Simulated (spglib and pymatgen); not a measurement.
AgPd$_{2}$Au structure problem

A powder of AgPd2Au is trigonal.

Simulated powder pattern, Cu Kα, λ = 1.54184 Å (kinematic, ideal powder, no thermal factors, no anomalous dispersion; the 18 strongest lines at most, above 1 %, up to 2θ = 90°):

```
2θ (°)  I/Imax (%)
------  ----------
9.54            18
19.15          4.8
28.90          3.3
36.73          3.5
37.17          3.0
38.87           33
38.89          100
40.14          3.5
45.21           64
57.11          2.0
65.84           20
65.86           20
73.48          1.7
79.17           12
79.19           24
79.21           12
83.44          3.4
83.49           11
```

Task: Assign Miller indices and find the cell.

Result: Centring R, a = 2.8361 Å, b = 2.8361 Å, c = 27.8024 Å, α = 90.00°, β = 90.00°, γ = 120.00°. Lines: 9.54° (0003), 19.15° (0006), 28.90° (0009), 36.73° (1 0 -1 1), 37.17° (0 1 -1 2), 38.87° (0 0 0 12), 38.89° (1 0 -1 4), 40.14° (0 1 -1 5), 45.21° (0 1 -1 8), 57.11° (1 0 -1 13), 65.84° (1 0 -1 16), 65.86° (1 1 -2 0), 73.48° (1 1 -2 9), 79.17° (0 1 -1 20), 79.19° (1 1 -2 12), 79.21° (0 2 -2 4), 83.44° (0 0 0 24), 83.49° (2 0 -2 8). The structure behind the pattern has space group R3m, hexagonal axes (No. 160); the lines alone need not fix it.

Structure: Materials Project mp-1229031, relaxed with DFT. By spglib and pymatgen, symprec 0.01 Å.
